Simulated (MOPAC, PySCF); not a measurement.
Isomers of H5BSi2. Gas-phase values, no solvent. One relaxed conformer stands for each flexible species; it need not be the lowest. Strings in code marks are SMILES.

Quantity: electronic energy of isomers of H5BSi2 relative to `B[SiH]=[SiH2]`, in eV. Semi-empirical values (MOPAC) are differences of heats of formation.

Level 1: B3LYP/3-21G // PBE-D3(BJ)/def2-TZVP (PySCF)
Level 2: PBE/6-31G* // PBE-D3(BJ)/def2-TZVP (PySCF)
Level 3: frozen-core MP2/6-31G* // PBE-D3(BJ)/def2-TZVP (PySCF)
Level 4: PM7 // PBE-D3(BJ)/def2-TZVP (MOPAC)

| species | level 1 | level 2 | level 3 | level 4 |
|---|---|---|---|---|
| `[SiH2]=B[SiH3]` | 1.15 | 1.03 | 1.03 | 0.85 |
